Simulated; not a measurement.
Band structure of YMg6Si (P1, 8 atoms in the cell).

```
YMg6Si
1.0
    4.95038     0.00000     0.00000
    0.00000     3.27715     5.58258
    0.00000    -3.27715     5.58258
Y Mg Si
1 6 1
Cartesian
 -0.00477   0.01476   9.22193
  0.01521  -1.66724   6.56073
 -0.01608   1.64162   6.43068
 -0.00492  -0.00742   3.62152
  2.38719  -1.60053   4.65255
  2.52079   1.61549   4.64130
  2.51303  -0.04469   1.96099
  2.49032   0.04800   7.57083
```

Method: LDA (PW92), PAW files made with PBE (plane waves).

Settings: kpoints.mp_grid.grid = 3 3 3; hamiltonian.xc = lda; hamiltonian.pseudopotentials = {kind: paw} (the program's default PAW files); scf.occupations.method = fermi_dirac; scf.occupations.width = 0.1 eV; kpoints.band_path.npoints = 8.

The starting cell comes from a database of computed structures (which also holds hypothetical and non-ambient phases and stackings), without a prior relaxation at this level. Its atoms were displaced at random from the sites of space group no. 38.

Levels in eV from the Fermi level, bands 34 to 41:
```json
[
 {"point": "Γ", "34": "-2.15", "35": "-2.03", "36": "-1.79", "37": "-0.66", "38": "-0.16", "39": "0.59", "40": "1.61", "41": "1.68"},
 {"point": "X", "34": "-1.66", "35": "-1.45", "36": "-0.54", "37": "0.03", "38": "0.33", "39": "0.56", "40": "0.64", "41": "1.44"},
 {"point": "S", "34": "-1.40", "35": "-0.91", "36": "-0.57", "37": "-0.29", "38": "0.18", "39": "0.43", "40": "0.66", "41": "1.48"},
 {"point": "R", "34": "-2.52", "35": "-1.89", "36": "-1.64", "37": "0.03", "38": "0.10", "39": "0.68", "40": "1.16", "41": "1.24"},
 {"point": "A", "34": "-3.25", "35": "-0.79", "36": "-0.77", "37": "-0.60", "38": "-0.37", "39": "0.10", "40": "1.07", "41": "2.16"},
 {"point": "Z", "34": "-1.86", "35": "-1.42", "36": "-1.24", "37": "-1.19", "38": "-1.09", "39": "-0.59", "40": "-0.54", "41": "-0.27"},
 {"point": "Y", "34": "-1.42", "35": "-0.68", "36": "-0.56", "37": "0.16", "38": "0.28", "39": "0.79", "40": "1.11", "41": "1.26"},
 {"point": "X1", "34": "-1.66", "35": "-1.45", "36": "-0.54", "37": "0.03", "38": "0.33", "39": "0.56", "40": "0.64", "41": "1.44"},
 {"point": "A1", "34": "-3.25", "35": "-0.79", "36": "-0.77", "37": "-0.60", "38": "-0.37", "39": "0.10", "40": "1.07", "41": "2.16"},
 {"point": "T", "34": "-2.83", "35": "-2.27", "36": "-1.53", "37": "0.05", "38": "0.14", "39": "0.98", "40": "1.00", "41": "1.22"}
]
```

Bands cross the Fermi level along this path, so the cell is metallic at this level.

Keys are those of the program.
